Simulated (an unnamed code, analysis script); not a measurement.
**Easy axis and orbital moments of MnPd**

Which way do the moments of MnPd point, and how firm is the answer?

Main program and level: unnamed code; LDA, PAW set soft_2 (files made for PBE).

Report form: the programs' logs are mostly left out.

### Step 1. The starting structure

Symmetry: P4/mmm, No. 123, tetragonal system. Conventional cell: a = 2.877 Å, b = 2.877 Å, c = 3.585 Å, α = 90.00°, β = 90.00°, γ = 90.00°. Mn has 8 Pd at 2.71 Å and 4 Mn at 2.88 Å nearest. Pd has 8 Mn at 2.71 Å and 4 Pd at 2.88 Å nearest. Farther neighbours are not listed.

### Step 2. Collinear start 1: ferro +

The order that a run ends on hangs on its start, so several orders are typed, some in doubled cells, and the lowest is carried on. The program's own search can turn an unstable start over.

The input, input.yaml:

```yaml
crystal:
  lattice:
    - [2.877, 0.0, 0.0]
    - [0.0, 2.877, 0.0]
    - [0.0, 0.0, 3.585]
  atoms:
    - { symbol: Mn, position: [0.0, 0.0, 0.0], spin: 3.5 }
    - { symbol: Pd, position: [0.5, 0.5, 0.5] }
magnetization:
  spin_polarized: true
kpoints:
  mp_grid: { grid: [10, 10, 8] }
hamiltonian:
  xc: lda
scf:
  occupations: { method: fermi_dirac, width: 0.05 }
  max_iter: 120
  convergence: { dr2_threshold: 1.0e-08 }
output:
  write_density: true
  write_potential: true
  elf: true
  volumetric_format: npy
```

Started as:

```
$ dft run input.yaml --threads 1 --pin off --max-ram 2048MiB --backend cpu --events-out ev --progress --plain --runs-dir out
```

It took 14 s on 1 thread of Arm Neoverse V1, shared host; peak memory 0.38 GiB.

It ends ferromagnetic, with 3.79 μB on the largest site.

### Step 3. Collinear start 2: antiferro q=(0,1/2,0) +-

A self-consistent run from these starting moments shows which magnetic state they lead to.

input.yaml, the sections that differ from step 2:

```yaml
crystal:
  lattice:
    - [2.877, 0.0, 0.0]
    - [0.0, 5.754, 0.0]
    - [0.0, 0.0, 3.585]
  atoms:
    - { symbol: Mn, position: [0.0, 0.0, 0.0], spin: 3.5 }
    - { symbol: Mn, position: [0.0, 0.5, 0.0], spin: -3.5 }
    - { symbol: Pd, position: [0.5, 0.25, 0.5] }
    - { symbol: Pd, position: [0.5, 0.75, 0.5] }
kpoints:
  mp_grid: { grid: [10, 5, 8] }
# magnetization, hamiltonian, scf: as in step 2
# output: removed
```

The job ended after 22 s (1 thread; peak memory 0.58 GiB).

It ends antiferromagnetic, with 3.73 μB on the largest site.

### Step 4. Collinear start 3: antiferro q=(0,0,1/2) +-

This run holds the same structure in another cell (b 5.754 → 2.877 Å, c 3.585 → 7.170 Å).

input.yaml, the sections that differ from step 3:

```yaml
crystal:
  lattice:
    - [2.877, 0.0, 0.0]
    - [0.0, 2.877, 0.0]
    - [0.0, 0.0, 7.17]
  atoms:
    - { symbol: Mn, position: [0.0, 0.0, 0.0], spin: 3.5 }
    - { symbol: Mn, position: [0.0, 0.0, 0.5], spin: -3.5 }
    - { symbol: Pd, position: [0.5, 0.5, 0.25] }
    - { symbol: Pd, position: [0.5, 0.5, 0.75] }
kpoints:
  mp_grid: { grid: [10, 10, 4] }
# magnetization, hamiltonian, scf: as in step 3
```

Elapsed: 16 s, on 1 thread; peak memory 0.51 GiB.

It ends antiferromagnetic, with 3.76 μB on the largest site.

### Step 5. Collinear start 4: antiferro q=(1/2,1/2,1/2) +-

This run holds the same structure in another cell (a 2.877 → 5.754 Å, b 2.877 → 4.069 Å, c 7.170 → 4.597 Å, α 90.0 → 63.7°, β 90.0 → 51.3°, γ 90.0 → 45.0°).

input.yaml, the sections that differ from step 4:

```yaml
crystal:
  lattice:
    - [5.754, 0.0, 0.0]
    - [2.877, 2.877, 0.0]
    - [2.877, 0.0, 3.585]
  atoms:
    - { symbol: Mn, position: [0.0, 0.0, 0.0], spin: 3.5 }
    - { symbol: Mn, position: [0.5, 0.0, 0.0], spin: -3.5 }
    - { symbol: Pd, position: [0.75, 0.5, 0.5] }
    - { symbol: Pd, position: [0.25, 0.5, 0.5] }
kpoints:
  mp_grid: { grid: [9, 9, 9] }
# magnetization, hamiltonian, scf: as in step 4
```

The job ended after 18 s (1 thread; peak memory 0.54 GiB).

It ends antiferromagnetic, with 3.70 μB on the largest site.

### Step 6. The collinear states

```csv
typed order,atoms,final state,energy (meV/atom),largest moment (μB)
ferro +,2,ferromagnetic,91.51,3.79
"antiferro q=(0,1/2,0) +-",4,antiferromagnetic,26.96,3.73
"antiferro q=(0,0,1/2) +-",4,antiferromagnetic,99.44,3.76
"antiferro q=(1/2,1/2,1/2) +-",4,antiferromagnetic,0.00,3.70
```

The session goes on from the lowest state with moments found, typed antiferro q=(1/2,1/2,1/2) +-.

Spin moment in the atom's sphere by atom:

```csv
atom,spin moment in the atom's sphere (μB)
Mn1,3.70
Mn2,-3.70
Pd3,0.00
Pd4,0.00
```

Tables count atoms from 1; parts of the log count from 0.

### Step 7. The same state on a denser mesh

Levels at the Fermi energy are partly filled, so moments and energy differences can hang on the k-mesh, and the state is solved again on a denser one.

input.yaml, the sections that differ from step 5:

```yaml
crystal:
  lattice:
    - [5.754, 0.0, 0.0]
    - [2.877, 2.877, 0.0]
    - [2.877, 0.0, 3.585]
  atoms:
    - { symbol: Mn, position: [0.0, 0.0, 0.0], spin: 3.7 }
    - { symbol: Mn, position: [0.5, 0.0, 0.0], spin: -3.7 }
    - { symbol: Pd, position: [0.75, 0.5, 0.5] }
    - { symbol: Pd, position: [0.25, 0.5, 0.5] }
kpoints:
  mp_grid: { grid: [13, 13, 13] }
basis:
  ecutwfc: 420.0
checkpoint:
  read: start
  write: ck
  compress: false
  write_wavefunctions: false
  write_every: 100000
# magnetization, hamiltonian, scf: as in step 5
```

Started as:

```
$ dft run input.yaml --threads 4 --pin off --max-ram 8192MiB --backend cpu --events-out ev --progress --plain --runs-dir out
```

It took 11 s on 4 threads; peak memory 0.92 GiB.

Spin moment in the atom's sphere by atom:

```csv
atom,spin moment in the atom's sphere (μB)
Mn1,3.70
Mn2,-3.70
Pd3,0.00
Pd4,0.00
```

The run ends antiferromagnetic, with a net moment of 0 μB a cell.

The folder named start holds the saved collinear state.

### Step 8. Moments along [001], mesh 10×10×10

Spin–orbit coupling ties the moments to the lattice. One self-consistent run is made for each direction, alike in all else, and the energies are subtracted.

input.yaml, the sections that differ from step 7:

```yaml
crystal:
  lattice:
    - [5.754, 0.0, 0.0]
    - [2.877, 2.877, 0.0]
    - [2.877, 0.0, 3.585]
  atoms:
    - { symbol: Mn, position: [0.0, 0.0, 0.0], spin: 3.7, spin_axis: [0.0, 0.0, 1.0] }
    - { symbol: Mn, position: [0.5, 0.0, 0.0], spin: 3.7, spin_axis: [0.0, 0.0, -1.0] }
    - { symbol: Pd, position: [0.75, 0.5, 0.5] }
    - { symbol: Pd, position: [0.25, 0.5, 0.5] }
kpoints:
  mp_grid: { grid: [10, 10, 10] }
magnetization:
  noncollinear: true
  spin_orbit: true
output:
  hubbard: { sites: [{ species: Mn, l: d }, { species: Pd, l: d }] }
# hamiltonian, scf, basis, checkpoint: as in step 7
```

Started as:

```
$ dft run input.yaml --threads 1 --pin off --max-ram 2048MiB --backend cpu --events-out ev --progress --plain --runs-dir out
```

The job ended after 2.7 min (1 thread; peak memory 1 GiB).

It ends antiferromagnetic, with 3.69 μB on the largest site. The orbital moment of Mn no. 1 has a size of 0.019 μB.

Orbital moment of the d or f shell by atom:

```csv
atom,x (μB),y (μB),z (μB),size
Mn1,0.0000,0.0000,0.0189,0.0189
Mn2,0.0000,0.0000,-0.0189,0.0189
Pd3,0.0000,0.0000,0.0000,0.0000
Pd4,0.0000,0.0000,0.0000,0.0000
```

### Step 9. Moments along [100], mesh 10×10×10

input.yaml, the sections that differ from step 8:

```yaml
crystal:
  lattice:
    - [5.754, 0.0, 0.0]
    - [2.877, 2.877, 0.0]
    - [2.877, 0.0, 3.585]
  atoms:
    - { symbol: Mn, position: [0.0, 0.0, 0.0], spin: 3.7, spin_axis: [1.0, 0.0, 0.0] }
    - { symbol: Mn, position: [0.5, 0.0, 0.0], spin: 3.7, spin_axis: [-1.0, 0.0, 0.0] }
    - { symbol: Pd, position: [0.75, 0.5, 0.5] }
    - { symbol: Pd, position: [0.25, 0.5, 0.5] }
# kpoints, hamiltonian, scf, basis, magnetization, output, checkpoint: as in step 8
```

Elapsed: 4.5 min, on 1 thread; peak memory 1.4 GiB.

It ends antiferromagnetic, with 3.69 μB on the largest site, -0.526 meV from the first direction. The orbital moment of Mn no. 1 has a size of 0.022 μB.

### Step 10. Moments along [110], mesh 10×10×10

input.yaml, the sections that differ from step 9:

```yaml
crystal:
  lattice:
    - [5.754, 0.0, 0.0]
    - [2.877, 2.877, 0.0]
    - [2.877, 0.0, 3.585]
  atoms:
    - { symbol: Mn, position: [0.0, 0.0, 0.0], spin: 3.7, spin_axis: [0.707107, 0.707107, 0.0] }
    - { symbol: Mn, position: [0.5, 0.0, 0.0], spin: 3.7, spin_axis: [-0.707107, -0.707107, 0.0] }
    - { symbol: Pd, position: [0.75, 0.5, 0.5] }
    - { symbol: Pd, position: [0.25, 0.5, 0.5] }
# kpoints, hamiltonian, scf, basis, magnetization, output, checkpoint: as in step 9
```

Run time: 4.5 min. Hardware: 1 thread; peak memory 1.4 GiB.

It ends antiferromagnetic, with 3.69 μB on the largest site, -0.526 meV from the first direction. The orbital moment of Mn no. 1 has a size of 0.022 μB.

### Step 11. Moments along [001], mesh 13×13×13

The anisotropy is a small difference of large sums over k, so the mesh is changed to 13×13×13.

input.yaml, the sections that differ from step 10:

```yaml
crystal:
  lattice:
    - [5.754, 0.0, 0.0]
    - [2.877, 2.877, 0.0]
    - [2.877, 0.0, 3.585]
  atoms:
    - { symbol: Mn, position: [0.0, 0.0, 0.0], spin: 3.7, spin_axis: [0.0, 0.0, 1.0] }
    - { symbol: Mn, position: [0.5, 0.0, 0.0], spin: 3.7, spin_axis: [0.0, 0.0, -1.0] }
    - { symbol: Pd, position: [0.75, 0.5, 0.5] }
    - { symbol: Pd, position: [0.25, 0.5, 0.5] }
kpoints:
  mp_grid: { grid: [13, 13, 13] }
# hamiltonian, scf, basis, magnetization, output, checkpoint: as in step 10
```

Elapsed: 5.4 min, on 1 thread; peak memory 1.6 GiB.

It ends antiferromagnetic, with 3.70 μB on the largest site. The orbital moment of Mn no. 1 has a size of 0.019 μB.

The spin–orbit runs not shown (2) differ from those above in the direction alone.

### Step 12. Levels side by side

Directions (Cartesian, up to a sign that does not matter): [001] = (0, 0, 1); [100] = (1, 0, 0); [110] = (0.707, 0.707, 0).

Energies by direction:

```csv
method,basis,mesh,smearing (eV),E [001] (meV/cell),E [100] (meV/cell),E [110] (meV/cell),cost of the runs that converged (core minutes)
self-consistent,PAW,10x10x10,0.05,0,-0.5258,-0.5256,11.6
self-consistent,PAW,13x13x13,0.05,0,-0.5317,-0.5314,23.36
```

Atoms are numbered from 1 in the order of the input (the log counts from 0); those that repeat these sizes, with either sign, are left out. Spin and orbital moments of the d and f shells:

```csv
method,basis,mesh,direction,atom,shell spin along it (μB),orbital moment along it (μB)
self-consistent,PAW,10x10x10,[001],Mn no. 1,3.867,0.0189
self-consistent,PAW,10x10x10,[100],Mn no. 1,3.867,0.0218
self-consistent,PAW,10x10x10,[110],Mn no. 1,3.867,0.0218
self-consistent,PAW,13x13x13,[001],Mn no. 1,3.869,0.0188
self-consistent,PAW,13x13x13,[100],Mn no. 1,3.869,0.0216
self-consistent,PAW,13x13x13,[110],Mn no. 1,3.869,0.0216
```

### Step 13. What came out

```yaml
easy_direction_among_those_tried_spin_orbit_part: [100] and [110] (alike)
hardest_less_easiest_direction_mesh_13x13x13: 0.532 meV a cell of 4 atoms
orbital_moment_of_mn_no_1_along_its_axis_moments_100: 0.0216 μB
```

**Reading.** The easy direction among those tried is [100] and [110], by 0.532 meV a cell against the hardest one tried, on the mesh 13x13x13. The meshes agree on the spin–orbit part's easy direction. E([100]) − E([001]) runs from -0.532 to -0.526 meV over the levels, while their cost spans 12 to 23 core minutes. On Mn no. 1 the orbital moment's part along the typed axis, for moments [100], is parallel to the spin, 0.56 % of it. Only a few collinear orders of small cells were compared at the start, and the real order can be another. Magnetic dipole terms are not in these energies. Point dipoles of the size of the site spins add 0.082 meV for «[100]» and 0.082 meV for «[110]» against «[001]», which leaves the lowest direction as it is. Energies are free energies at a smearing of 0.05 eV, and with partly filled levels differences shift, at times strongly, as the smearing goes to zero.

[Logs and program files are shortened in this print: banners, set-up blocks, solver, clock and traceback lines can be left out without a mark of their own.]

[Logs are printed without paths, hosts, clocks, repeated set-up lines and the standing remarks that a program may print on its own settings, such as how far it seeks lower states.]

[Hosts, paths, dates, database ids (printed as entryN), source tags and the programs' standing remarks are cut or masked in the printed files.]
